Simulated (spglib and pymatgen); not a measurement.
Simulated powder pattern, Fe Kα, λ = 1.93735 Å (kinematic, ideal powder, no thermal factors, no anomalous dispersion; the 14 strongest lines at most, above 1 %, up to 2θ = 90°):

```json
[
 {"2θ (°)": "17.89", "I/Imax (%)": "3.8"},
 {"2θ (°)": "40.68", "I/Imax (%)": "1.8"},
 {"2θ (°)": "44.84", "I/Imax (%)": "13"},
 {"2θ (°)": "46.72", "I/Imax (%)": "100"},
 {"2θ (°)": "52.17", "I/Imax (%)": "5.4"},
 {"2θ (°)": "52.24", "I/Imax (%)": "19"},
 {"2θ (°)": "58.89", "I/Imax (%)": "27"},
 {"2θ (°)": "58.96", "I/Imax (%)": "19"},
 {"2θ (°)": "76.90", "I/Imax (%)": "1.8"},
 {"2θ (°)": "76.96", "I/Imax (%)": "3.3"},
 {"2θ (°)": "82.53", "I/Imax (%)": "4.5"},
 {"2θ (°)": "83.94", "I/Imax (%)": "13"},
 {"2θ (°)": "84.05", "I/Imax (%)": "20"},
 {"2θ (°)": "88.09", "I/Imax (%)": "4.1"}
]
```

**Question.** Pick the candidate that matches the pattern.
A. CeCuSi, P-6m2 (No. 187), a = b = 4.1036 Å, c = 4.1214 Å, α = β = 90.00°, γ = 120.00°
B. Nb4Cr2Si5, Ibam (No. 72), a = 7.8928 Å, b = 16.2939 Å, c = 4.9587 Å, α = β = γ = 90.00°
C. Nb5Si3P, P6₃/mcm (No. 193), a = b = 7.7552 Å, c = 5.4795 Å, α = β = 90.00°, γ = 120.00°
D. Nb4CuSi, P4/mcc (No. 124), a = b = 6.2312 Å, c = 5.0792 Å, α = β = γ = 90.00°

**Answer.** D, Nb4CuSi, P4/mcc (No. 124), a = b = 6.2312 Å, c = 5.0792 Å, α = β = γ = 90.00°

Other candidates: CeCuSi, DFT-relaxed, Materials Project mp-1226620; Nb5Si3P, DFT-relaxed, Materials Project mp-1190041; Nb4Cr2Si5, DFT-relaxed, Materials Project mp-3276.

Structure: Materials Project mp-1103166, relaxed with DFT. Worked out with spglib and pymatgen to 0.01 Å.
